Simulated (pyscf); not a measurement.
Concerted two-bond exchange: O=W(=O)(OH)–OH + H₂S → O=W(=O)(OH)–SH + water (H₂O)

Gas phase, singlet surface, charge 0. Bonds broken: W1–O2, S8–H9. Bonds formed: W1–S8, O2–H9. Structures and frequencies: ωB97X-D3(BJ)/def2-SVP in PySCF.

Transition state (Å):

```xyz
10

W     -0.6358    -0.6241     0.1909
O     -1.0724     0.9684     1.4302
O     -0.1330    -1.5142     1.5548
O     -2.0792    -1.3376    -0.3357
O      0.7344    -1.0281    -1.0429
H     -1.2553     0.9642     2.3795
H      1.4429    -1.6612    -0.8799
S     -0.8922     1.7264    -1.0738
H     -1.1956     1.7634     0.5152
H     -2.1514     1.4687    -1.4789
```

One imaginary mode, 1083i cm⁻¹; descent along it reached the two sides named, in the forms told below.

```
bond   change  reactant side (Å)  saddle  product side
-----  ------  -----------------  ------  ------------
W1–O2  breaks              1.911   2.065         2.351
S8–H9  breaks              1.347   1.618           3.4
W1–S8   forms                2.9     2.7         2.394
O2–H9   forms                3.1   1.218         0.969
```

Electronic energies relative to the separated reactants (kcal/mol):

```
level                   barrier  reaction energy  reverse barrier
----------------------  -------  ---------------  ---------------
ωB97X-D3(BJ)/def2-TZVP      8.7             -0.8              9.4
PBE/def2-TZVP              10.1             +2.5              7.7
r²SCAN/def2-TZVP           10.0             +3.4              6.6
B3LYP-D3(BJ)/def2-TZVP     12.5             +3.2              9.3
PBE0-D3(BJ)/def2-TZVP       9.8             +1.7              8.1
M06-2X/def2-TZVP           12.9             +3.3              9.6
ωB97M-D3(BJ)/def2-TZVP     14.5             +4.2             10.3
HF/def2-TZVP               32.1             +7.5             24.6
```

With ωB97M-D3(BJ)/def2-TZVP energies and thermal terms (ideal gas, 1 atm, RRHO with modes under 100 cm⁻¹ raised to 100, one conformer, R ln 2 for chiral ones without a mode under 150 cm⁻¹), in kcal/mol:

| T (K) | ΔH‡ | ΔG‡ | ΔH | ΔG |
|---|---|---|---|---|
| 298 | 14.2 | 25.9 | +6.1 | +6.5 |
| 600 | 14.5 | 37.7 | +6.1 | +6.9 |
| 900 | 15.1 | 49.2 | +5.9 | +7.3 |
| 1200 | 15.8 | 60.5 | +5.8 | +7.8 |

On the reactant side the descent ends in an adduct with a S–W contact, 11.2 kcal/mol under the separated species and 19.9 kcal/mol under the saddle at ωB97X-D3(BJ)/def2-TZVP. On the product side the descent ends in an adduct with a O–W contact (not fully relaxed), 10.4 kcal/mol under the separated species and 19.8 kcal/mol under the saddle at ωB97X-D3(BJ)/def2-TZVP. What is counted as formed (S–W) is already present as a longer contact in the reactant adduct; forming that adduct is a step of its own. What is counted as broken (O–W) persists as a longer contact in the product adduct; parting that adduct is a step of its own. This saddle turned up in a search for another step; its sides and bond changes are read from the two ends of the descent. One saddle was located; it need not be the lowest between these sides. Elements past Kr carry the def2 core potentials, without spin-orbit coupling.
